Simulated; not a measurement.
# How does a perpendicular field change the gap of a stack? F-CC-F chair bilayer, AA; 1T-ZrSSe bilayer, AA; and others

A field along the normal shifts the electron levels of the layers of a stack against each other, which can narrow the gap. How much does it do so in these stacks?

Set-up. Plane waves with PAW datasets (the program's set soft_2), functional as listed. Cell and atoms are relaxed without field and then held; the field is the one outside the slab, along the direction from the lower to the upper layer, with a dipole correction. It raises electron energies on the upper side; 18 Å of vacuum. The vacuum step is the upper level less the lower, without field. Each gap is the smaller of those found on the symmetry path and on the k-mesh.

The runs side by side:

| stack | functional | outer atoms apart (Å) | vacuum step (eV) | gap, no field (eV) | largest field (V/Å) | gap there (eV) | mean slope (eV per V/Å) |
| --- | --- | --- | --- | --- | --- | --- | --- |
| F-CC-F chair bilayer, AA | PBE-D3(BJ) | 9.2 | 0.00 | 3.09 | 0.3 | 2.45 | −2.14 |
| 1T-SbSI bilayer, AB | PBE-D3(BJ) | 10.1 | +0.73 | 1.28 | 0.3 | 0.96 | −1.07 |
| Al2SeTe bilayer, AB | PBE-D3(BJ) | 13.3 | +0.29 | 1.35 | 0.25 | 1.14 | −0.83 |
| Ga2SSe bilayer, AA' | PBE-D3(BJ) | 12.6 | +0.49 | 1.72 | 0.3 | 1.48 | −0.79 |
| H-type MoTe2 bilayer, AA | PBE-D4 | 11.3 | 0.00 | 1.04 | 0.25 | 0.85 | −0.76 |
| puckered GeS bilayer, AA | PBE-D3(BJ) | 8.3 | 0.00 | 1.32 | 0.4 | 1.14 | −0.44 |
| 1T-ZrSSe bilayer, AA | PBEsol-D3(BJ) | 8.8 | −0.02 | 0.32 | 0.3 | 0.26 | −0.19 |

What this shows: The mean slope runs from −2.14 (F-CC-F chair bilayer, AA) to −0.19 eV per V/Å (1T-ZrSSe bilayer, AA). The gap changes in every stack. Unscreened, electron energies at the outer atoms would part by the field times their distance, 9.2 eV per V/Å for F-CC-F chair bilayer, AA; its mean slope is 23 % of that, as the stack screens the field and band edges need not sit on the outer layers.

Caveats: The change need not be linear, and the largest fields differ between rows. Functionals are mixed. Spin-orbit coupling is left out; slopes are formed before rounding. Magnetic stacks, RPBE runs, gaps under 0.3 eV, affinities under 2.5 eV (where a strong field can spill charge into the vacuum) and elements from Hg on are not in this series. A stack with a vacuum step answers the two signs of the field differently. The table is a selection: not every member that was run is listed.

Wall times in the study that this comes from, which may hold more runs than are used here (cutoff 420 eV), on shared hosts:

| run | level | formula | atoms | k-mesh | hardware | runs | wall time |
| --- | --- | --- | --- | --- | --- | --- | --- |
| cell relaxation | PBE-D3(BJ) | CF | 8 | 18×18×1 | 2 threads of Intel Xeon at 2.50GHz (Skylake/Cascade Lake) | 1 | 5.3 min |
| SCF, bands and DOS | PBE-D3(BJ) | CF | 8 | 24×24×1 | 2 threads of Intel Xeon at 2.50GHz (Skylake/Cascade Lake) | 1 | 53 s |
| SCF and bands | PBE-D3(BJ) | CF | 8 | 24×24×1 | 2 threads of Intel Xeon at 2.50GHz (Skylake/Cascade Lake) | 4 | 53 to 55 s each |
| cell relaxation | PBE-D3(BJ) | SbSI | 6 | 12×12×1 | 4 threads of Intel Xeon Platinum 8259CL at 2.50GHz (Skylake/Cascade Lake) | 1 | 2 min |
| SCF, bands and DOS | PBE-D3(BJ) | SbSI | 6 | 12×12×1 | 4 threads of Intel Xeon Platinum 8259CL at 2.50GHz (Skylake/Cascade Lake) | 2 | 30 to 32 s each |
| SCF and bands | PBE-D3(BJ) | SbSI | 6 | 12×12×1 | 4 threads of Intel Xeon Platinum 8259CL at 2.50GHz (Skylake/Cascade Lake) | 4 | 19 to 20 s each |
| SCF and bands | PBE, spin-orbit | SbSI | 6 | 12×12×1 | 4 threads of Intel Xeon Platinum 8259CL at 2.50GHz (Skylake/Cascade Lake) | 2 | 1.8 to 2.3 min each |
| cell relaxation | PBE-D3(BJ) | Al2TeSe | 8 | 12×12×1 | 4 threads of Intel Xeon Platinum 8375C at 2.90GHz (Ice Lake) | 1 | 1.9 min |
| SCF, bands and DOS | PBE-D3(BJ) | Al2TeSe | 8 | 12×12×1 | 4 threads of Intel Xeon Platinum 8375C at 2.90GHz (Ice Lake) | 2 | 38 to 39 s each |
| SCF and bands | PBE-D3(BJ) | Al2TeSe | 8 | 12×12×1 | 4 threads of Intel Xeon Platinum 8375C at 2.90GHz (Ice Lake) | 4 | 16 s each |
| cell relaxation | PBE-D3(BJ) | Ga2SeS | 8 | 12×12×1 | 4 threads of Arm Neoverse V2 | 1 | 2.9 min |
| SCF, bands and DOS | PBE-D3(BJ) | Ga2SeS | 8 | 18×18×1 | 4 threads of Arm Neoverse V2 | 2 | 59 to 65 s each |
| SCF and bands | PBE-D3(BJ) | Ga2SeS | 8 | 18×18×1 | 4 threads of Arm Neoverse V2 | 4 | 42 to 44 s each |
| SCF and bands | PBE, spin-orbit | Ga2SeS | 8 | 12×12×1 | 4 threads of Arm Neoverse V2 | 2 | 3 to 4.2 min each |
| cell relaxation | PBE-D4 | Te2Mo | 6 | 12×12×1 | 4 threads of Intel Xeon Platinum 8488C (Sapphire Rapids) | 1 | 83 s |
| SCF, bands and DOS | PBE-D4 | Te2Mo | 6 | 18×18×1 | 4 threads of Intel Xeon Platinum 8488C (Sapphire Rapids) | 2 | 29 to 32 s each |
| SCF and bands | PBE-D4 | Te2Mo | 6 | 18×18×1 | 4 threads of Intel Xeon Platinum 8488C (Sapphire Rapids) | 4 | 20 to 22 s each |
| SCF and bands | PBE, spin-orbit | Te2Mo | 6 | 12×12×1 | 4 threads of Intel Xeon Platinum 8488C (Sapphire Rapids) | 2 | 89 to 92 s each |
| cell relaxation | PBE-D3(BJ) | GeS | 8 | 8×8×1 | 4 threads of Intel Xeon at 2.50GHz (Skylake/Cascade Lake) | 1 | 18 min |
| SCF, bands and DOS | PBE-D3(BJ) | GeS | 8 | 10×12×1 | 4 threads of Intel Xeon at 2.50GHz (Skylake/Cascade Lake) | 1 | 2.8 min |
| SCF and bands | PBE-D3(BJ) | GeS | 8 | 10×12×1 | 4 threads of Intel Xeon at 2.50GHz (Skylake/Cascade Lake) | 10 | 2.9 to 3.4 min each |
| cell relaxation | PBEsol-D3(BJ) | ZrSeS | 6 | 12×12×1 | 4 threads of Intel Xeon Platinum 8559C (Emerald Rapids) | 1 | 59 s |
| SCF, bands and DOS | PBEsol-D3(BJ) | ZrSeS | 6 | 12×12×1 | 4 threads of Intel Xeon Platinum 8559C (Emerald Rapids) | 2 | 20 to 21 s each |
| SCF and bands | PBEsol-D3(BJ) | ZrSeS | 6 | 12×12×1 | 4 threads of Intel Xeon Platinum 8559C (Emerald Rapids) | 4 | 7.8 to 8.6 s each |
| relaxation of atoms | PBEsol-D3(BJ) | ZrSeS | 6 | 12×12×1 | 4 threads of Intel Xeon Platinum 8559C (Emerald Rapids) | 2 | 14 to 16 s each |
| SCF and bands | PBE, spin-orbit | ZrSeS | 6 | 12×12×1 | 4 threads of Intel Xeon Platinum 8559C (Emerald Rapids) | 2 | 46 to 57 s each |
